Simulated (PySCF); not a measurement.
Gas-phase reaction: 2 BCl₂OH → B₂O₂ + 2 Cl₂ + H₂

Method: PySCF energies plus ideal-gas RRHO corrections (1 bar). † marks an energy on the PBE0/def2-TZVP geometry and frequencies; other levels use their own. MP2 and CCSD(T) freeze the core. All species are closed-shell singlets. BCl₂OH: computed as isolated molecules; such fragments, hydroxides, amides, oligomers or adducts are transient or little studied in the gas. MP2 isn't extrapolated to the basis-set limit. CCSD(T) isn't extrapolated to the basis-set limit. Warning, large T1 diagnostic: B₂O₂ (CCSD(T)/def2-TZVPP†).

```tsv
level	ΔH°(298 K), kJ
CCSD(T)/def2-TZVPP†	(withheld)
MP2/def2-TZVPP†	(withheld)
PBE/def2-TZVP†	734
PBE0/def2-TZVP	794
ωB97M-V/def2-TZVP†	(withheld)
ωB97X-V/def2-TZVP†	789
```

Q: Fill in the missing entries.

A: 
- CCSD(T)/def2-TZVPP†, ΔH°(298 K), kJ: 779
- MP2/def2-TZVPP†, ΔH°(298 K), kJ: 801
- ωB97M-V/def2-TZVP†, ΔH°(298 K), kJ: 780
